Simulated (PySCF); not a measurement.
Gas-phase reaction: GaH + H2 → GaH3

Computed with PySCF (xtb for GFN2) and rigid-rotor harmonic-oscillator thermochemistry at 1 bar. † marks an energy on the PBE0/def2-TZVP geometry and frequencies; other levels use their own. MP2 freezes the core. 6-31G* has spherical d functions here. All species are closed-shell singlets. B3LYP is the form with VWN-RPA correlation. Ga: all electrons, no relativistic terms. GaH, GaH3: computed as isolated molecules; such fragments, hydroxides, amides, oligomers or adducts are transient or little studied in the gas. MP2 isn't extrapolated to the basis-set limit; its ΔH°(298 K) is -97.4 kJ in def2-SVP and -94.2 kJ in def2-TZVPP. The harmonic model lacks anharmonicity and excited electronic states, which grow with temperature; levels with a mode under 35 cm⁻¹ are left out.

| level | ΔE electronic, kJ | ΔH°(298 K), kJ | ΔS°(298 K), J/K | ΔG°(1600 K), kJ |
|---|---|---|---|---|
| B3LYP/def2-TZVP† | -66 | -60 | -112 | 126 |
| GFN2-xTB | -41 | -35 | -113 | 150 |
| HF/6-31G* | -88 | -82 | -112 | 105 |
| M06-2X/def2-TZVP† | -72 | -66 | -112 | 120 |
| MP2/def2-SVP† | -104 | -97 | -112 | 88 |
| MP2/def2-TZVPP† | -100 | -94 | -112 | 92 |
| PBE0/def2-QZVP† | -91 | -84 | -112 | 101 |
| PBE0/def2-SVP† | -98 | -92 | -112 | 94 |
| PBE0/def2-TZVP | -89 | -83 | -112 | 103 |
| r2SCAN/def2-TZVP† | -97 | -91 | -112 | 95 |
ΔH° is lowest at MP2/def2-SVP† and highest at GFN2-xTB. No reference value is set beside these.
